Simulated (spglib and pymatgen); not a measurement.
Space group P-3m1 (No. 164); a = b = 3.854 Å, c = 5.927 Å, α = β = 90.00°, γ = 120.00°

```json
[
 {"atom": "Bi", "site": "2d", "symmetry": "3m.", "x": "0.3333", "y": "0.6667", "z": "0.2435"},
 {"atom": "O", "site": "2d", "symmetry": "3m.", "x": "0.6667", "y": "0.3333", "z": "0.3685"},
 {"atom": "O", "site": "1a", "symmetry": "-3m.", "x": "0.0000", "y": "0.0000", "z": "0.0000"}
]
```

Problem. Expand the sites to the full conventional cell.

Solution. 5 atoms, in fractional coordinates:

```csv
atom,x,y,z
Bi,0.3333,0.6667,0.2435
Bi,0.6667,0.3333,0.7565
O,0.3333,0.6667,0.6315
O,0.6667,0.3333,0.3685
O,0.0000,0.0000,0.0000
```

The structure is the DFT-relaxed one (GGA, GGA+U or r2SCAN) of Materials Project entry mp-1017552. Worked out with spglib and pymatgen to 0.01 Å.
